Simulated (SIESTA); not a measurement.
SIESTA 5.4.2, DFT, PBE, numerical atomic orbitals DZP, PseudoDojo PBE standard norm-conserving (rewritten from UPF to PSML): Li3LaBi2, atoms displaced (from the phase in space group 164, mp-1018768) (Li3LaBi2), 6 atoms. Basis and mesh were picked for this test and aren't claimed converged.

- cell: 4.74, 4.74, 7.60 Å; 90, 90, 120°
- distance to the nearest atom: 2.74 to 3.28 Å
- task: scf
- k mesh: 6×6×4
- PAO.BasisSize: DZP
- PAO.EnergyShift: 0.01 Ry
- MeshCutoff: 300 Ry
- ElectronicTemperature: 1000 K
- MaxSCFIterations: 200
- SCF.DM.Tolerance: 0.0001
- PAO.Polarization.NonPerturbative: true
- Diag.ParallelOverK: true
- SolutionMethod: diagon (default)
- Diag.Algorithm: Divide-and-Conquer (default)
- SCF.H.Tolerance: 0.001 eV (default)
- k-points: 89
- basis orbitals: 73
- electrons: 50
- real-space mesh: 48×48×80

Settings of this run: SCF.Mixer.Method = linear, SCF.Mixer.Weight = 0.1, SCF.Mixer.History = 6, SCF.Mixer.Restart = 0, SCF.Mix = Hamiltonian, SCF.Mix.First = true; 2 ranks.

| iteration | FreeEng (eV) | dDmax | dHmax (eV) |
|---|---|---|---|
| 1 | -5993.498200 | 1.679388 | 6.615049 |
| 2 | -5995.283277 | 0.046516 | 4.123714 |
| 3 | -5995.861956 | 0.030543 | 2.677214 |
| 4 | -5996.073469 | 0.021257 | 2.049914 |
| 5 | -5996.169218 | 0.015676 | 1.737598 |
| 6 | -5996.222599 | 0.012132 | 1.466655 |
| 7 | -5996.256512 | 0.009727 | 1.235715 |
| 8 | -5996.279456 | 0.007985 | 1.040883 |
| 9 | -5996.295419 | 0.006654 | 0.877371 |
| 10 | -5996.306672 | 0.005596 | 0.740428 |
| 11 | -5996.314665 | 0.004733 | 0.625763 |
| 12 | -5996.320372 | 0.004017 | 0.529669 |
| 13 | -5996.324463 | 0.003416 | 0.449026 |
| 14 | -5996.327407 | 0.002908 | 0.381234 |
| … | … | … | … |
| 31 | -5996.335212 | 0.000203 | 0.035018 |
| 32 | -5996.335224 | 0.000175 | 0.031054 |
| 33 | -5996.335234 | 0.000150 | 0.027532 |
| 34 | -5996.335241 | 0.000129 | 0.024403 |
| 35 | -5996.335246 | 0.000111 | 0.021625 |
| 36 | -5996.335250 | 0.000095 | 0.019160 |
| 37 | -5996.335253 | 0.000082 | 0.016973 |
| 38 | -5996.335255 | 0.000071 | 0.015033 |
| … | … | … | … |
| 54 | -5996.335263 | 0.000009 | 0.002133 |
| 55 | -5996.335263 | 0.000008 | 0.001888 |
| 56 | -5996.335263 | 0.000007 | 0.001670 |
| 57 | -5996.335263 | 0.000006 | 0.001478 |
| 58 | -5996.335263 | 0.000005 | 0.001308 |
| 59 | -5996.335263 | 0.000005 | 0.001157 |
| 60 | -5996.335263 | 0.000004 | 0.001024 |
| 61 | -5996.335263 | 0.000004 | 0.000906 |

It converged after 61 SCF iterations.

Task: The cycle is slow. Which setting should be changed?

Result: Several could match; the one computed here: SCF.Mixer.Method = Pulay (11 SCF iterations), all else kept. The first change moves the result by: energy equal as printed, forces (largest component) 0.12 meV/Å, pressure under 0.001 GPa. Counts are of single runs.
